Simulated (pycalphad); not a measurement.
Computed with pycalphad from the COST 507 light-alloy database (1999), at 1 atm. The data set is of 1999 and partly superseded. Amounts are mole fractions of atoms. Diffusion is slow at the low end, where real alloys seldom reach equilibrium.

### Question
Give the equilibrium state of Mg-2.853Zn (wt.%) at 152 °C.

### Answer
HCP_A3, fraction 0.994, with 2.0 Zn wt.%; MGZN, fraction 0.006, with 74.5 Zn wt.%.

### Question
Give the equilibrium state of Mg-2.853Zn (wt.%) at 552 °C.

### Answer
```
T = 825.00 K, P = 101325 Pa, N = 1 mol of atoms
G = -35700 J/mol, H = 14680 J/mol, S = 61.07 J/(mol K)  (SER reference)
chemical potentials (J/mol): Mg -35329, Zn -69680
phase             fraction      x(Mg)      x(Zn)
HCP_A3              0.9917     0.9901     0.0099
LIQUID              0.0083     0.8863     0.1137
```

Database names, with the compositions (at.%) that they take in these runs: MGZN: Zn 52 Mg 48. HCP_A3 is hcp.
